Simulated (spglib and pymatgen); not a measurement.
A powder of La3BeAlS7 is hexagonal.

Simulated powder pattern, Cu Kα, λ = 1.54184 Å (kinematic, ideal powder, no thermal factors, no anomalous dispersion; the 18 strongest lines at most, above 1 %, up to 2θ = 90°):

```json
[
 {"2θ (°)": "18.00", "I/Imax (%)": "82"},
 {"2θ (°)": "22.97", "I/Imax (%)": "67"},
 {"2θ (°)": "25.11", "I/Imax (%)": "100"},
 {"2θ (°)": "26.66", "I/Imax (%)": "78"},
 {"2θ (°)": "30.11", "I/Imax (%)": "29"},
 {"2θ (°)": "30.69", "I/Imax (%)": "36"},
 {"2θ (°)": "33.94", "I/Imax (%)": "79"},
 {"2θ (°)": "34.97", "I/Imax (%)": "27"},
 {"2θ (°)": "36.46", "I/Imax (%)": "34"},
 {"2θ (°)": "36.62", "I/Imax (%)": "30"},
 {"2θ (°)": "39.75", "I/Imax (%)": "80"},
 {"2θ (°)": "40.65", "I/Imax (%)": "80"},
 {"2θ (°)": "47.07", "I/Imax (%)": "39"},
 {"2θ (°)": "47.33", "I/Imax (%)": "29"},
 {"2θ (°)": "48.11", "I/Imax (%)": "21"},
 {"2θ (°)": "49.65", "I/Imax (%)": "36"},
 {"2θ (°)": "60.07", "I/Imax (%)": "24"},
 {"2θ (°)": "65.93", "I/Imax (%)": "20"}
]
```

Index the lines and give the lattice centring and cell parameters.

Centring P, a = b = 10.2168 Å, c = 5.9352 Å, α = β = 90.00°, γ = 120.00°. Lines: 18.00° (1 0 -1 1), 22.97° (1 1 -2 1), 25.11° (2 0 -2 1), 26.66° (1 2 -3 0)+(2 1 -3 0), 30.11° (0002), 30.69° (2 1 -3 1)+(1 2 -3 1), 33.94° (3 0 -3 1), 34.97° (1 1 -2 2), 36.46° (2 0 -2 2), 36.62° (3 1 -4 0)+(1 3 -4 0), 39.75° (3 1 -4 1)+(1 3 -4 1), 40.65° (1 2 -3 2)+(2 1 -3 2), 47.07° (4 1 -5 0)+(1 0 -1 3), 47.33° (3 2 -5 1)+(2 3 -5 1), 48.11° (3 1 -4 2)+(1 3 -4 2), 49.65° (1 4 -5 1)+(4 1 -5 1), 60.07° (3 1 -4 3)+(1 3 -4 3), 65.93° (3 2 -5 3)+(2 5 -7 0). The structure behind the pattern has space group P6₃ (No. 173); the lines alone need not fix it.

The structure is the DFT-relaxed one (GGA, GGA+U or r2SCAN) of Materials Project entry mp-1192025. Worked out with spglib and pymatgen to 0.01 Å.
